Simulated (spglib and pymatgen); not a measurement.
Simulated powder pattern, Cu Kα, λ = 1.54184 Å (kinematic, ideal powder, no thermal factors, no anomalous dispersion; the 14 strongest lines at most, above 1 %, up to 2θ = 90°):

```
2θ (°)  I/Imax (%)
------  ----------
23.70           18
31.85          100
36.76           85
44.21           22
48.49           13
49.42           30
62.36           37
63.15           29
66.20           16
71.39          5.6
78.19          9.9
79.93          7.5
86.20           16
86.90           12
```

Q: Which structure gives this pattern?
A. SmCuPb, P6₃mc (No. 186), a = b = 4.6276 Å, c = 7.5442 Å, α = β = 90.00°, γ = 120.00°
B. Sm2Pd2Pb, P4/mbm (No. 127), a = b = 7.9269 Å, c = 3.7331 Å, α = β = γ = 90.00°
C. SmGeAu, P6₃mc (No. 186), a = b = 4.4346 Å, c = 7.7240 Å, α = β = 90.00°, γ = 120.00°
D. SmPbAu, P6₃/mmc (No. 194), a = b = 4.8899 Å, c = 7.5091 Å, α = β = 90.00°, γ = 120.00°

A: D, SmPbAu, P6₃/mmc (No. 194), a = b = 4.8899 Å, c = 7.5091 Å, α = β = 90.00°, γ = 120.00°

Other candidates: Sm2Pd2Pb, DFT-relaxed, Materials Project mp-672272; SmCuPb, DFT-relaxed, Materials Project mp-20637; SmGeAu, DFT-relaxed, Materials Project mp-1019101.

Structure: Materials Project mp-1019110, relaxed with DFT. Worked out with spglib and pymatgen to 0.01 Å.
